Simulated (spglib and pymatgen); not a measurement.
A powder of K2RbDyV2O8 is trigonal.

Simulated powder pattern, Cu Kα, λ = 1.54184 Å (kinematic, ideal powder, no thermal factors, no anomalous dispersion; the 18 strongest lines at most, above 1 %, up to 2θ = 90°):

| 2θ (°) | I/Imax (%) |
|---|---|
| 11.27 | 20 |
| 16.99 | 37 |
| 20.44 | 24 |
| 28.45 | 100 |
| 29.65 | 87 |
| 37.63 | 8.2 |
| 41.56 | 48 |
| 46.02 | 8.1 |
| 51.88 | 36 |
| 52.62 | 16 |
| 55.90 | 24 |
| 61.57 | 15 |
| 69.18 | 15 |
| 72.62 | 11 |
| 77.03 | 7.0 |
| 84.64 | 9.4 |
| 85.23 | 7.8 |
| 89.98 | 8.0 |

### Question
Index the lines and give the lattice centring and cell parameters.

### Answer
Centring P, a = b = 6.0252 Å, c = 7.8524 Å, α = β = 90.00°, γ = 120.00°. Lines: 11.27° (0001), 16.99° (1 0 -1 0), 20.44° (1 0 -1 1)+(0 1 -1 1), 28.45° (0 1 -1 2)+(1 0 -1 2), 29.65° (1 1 -2 0), 37.63° (1 1 -2 2), 41.56° (2 0 -2 2)+(0 2 -2 2), 46.02° (2 1 -3 0), 51.88° (1 2 -3 2)+(2 1 -3 2), 52.62° (3 0 -3 0), 55.90° (1 1 -2 4), 61.57° (2 2 -4 0), 69.18° (3 1 -4 2)+(1 3 -4 2), 72.62° (3 0 -3 4)+(0 3 -3 4), 77.03° (0 4 -4 2)+(4 0 -4 2), 84.64° (2 3 -5 2)+(3 2 -5 2), 85.23° (4 1 -5 0), 89.98° (1 2 -3 6)+(2 1 -3 6). The structure behind the pattern has space group P-3m1 (No. 164); the lines alone need not fix it.

The structure is the DFT-relaxed one (GGA, GGA+U or r2SCAN) of Materials Project entry mp-1211702. Worked out with spglib and pymatgen to 0.01 Å.
